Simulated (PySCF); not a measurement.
Gas-phase reaction: InCl3 + H2 ⇌ InH2Cl + 2 Cl

Method: PySCF energies plus ideal-gas RRHO corrections (1 bar). † marks an energy on the PBE0/def2-TZVP geometry and frequencies; other levels use their own. Open shells (unrestricted): Cl (multiplicity 2); the rest are closed-shell singlets. Spin-orbit splitting is ignored; it lowers the true energy and changes the entropy of Cl. In: scalar-relativistic def2 core potential, no spin-orbit coupling. InH2Cl: computed as isolated molecules; such fragments, hydroxides, amides, oligomers or adducts are transient or little studied in the gas.

ωB97M-V/def2-TZVP† gives ΔH°(298 K) = 608 kJ.

### Question
What do PBE0/def2-SVP†, PBE0/def2-QZVP†, PBE/def2-SVP give?

### Answer
PBE0/def2-SVP†: 588 kJ; PBE0/def2-QZVP†: 598 kJ; PBE/def2-SVP: 606 kJ. For scale, ΔH°(298 K) is 608 kJ at this level, 603 kJ at ωB97X-V/def2-TZVP†, and runs from 459 to 674 kJ over the 18 levels computed.
